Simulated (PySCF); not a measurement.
Gas-phase reaction: Sn(OH)2 + 3 HF + SnH3F → 2 SnH2F2 + 2 H2O

Method: PySCF energies plus ideal-gas RRHO corrections (1 bar). † marks an energy on the PBE0/def2-TZVP geometry and frequencies. MP2 freezes the core. All species are closed-shell singlets. Sn: scalar-relativistic def2 core potential, no spin-orbit coupling. Sn(OH)2, SnH3F, SnH2F2: computed as isolated molecules; such fragments, hydroxides, amides, oligomers or adducts are transient or little studied in the gas. MP2 isn't extrapolated to the basis-set limit.

```tsv
level	ΔH°(298 K), kJ
M06-2X/def2-TZVP†	…
MP2/def2-SVP†	-108
PBE/def2-TZVP†	-80
PBE0/def2-SVP†	…
ωB97X-V/def2-TZVP†	-112
```

Question: Some entries are withheld; supply them.

Answer: 
- M06-2X/def2-TZVP†, ΔH°(298 K), kJ: -106
- PBE0/def2-SVP†, ΔH°(298 K), kJ: -94
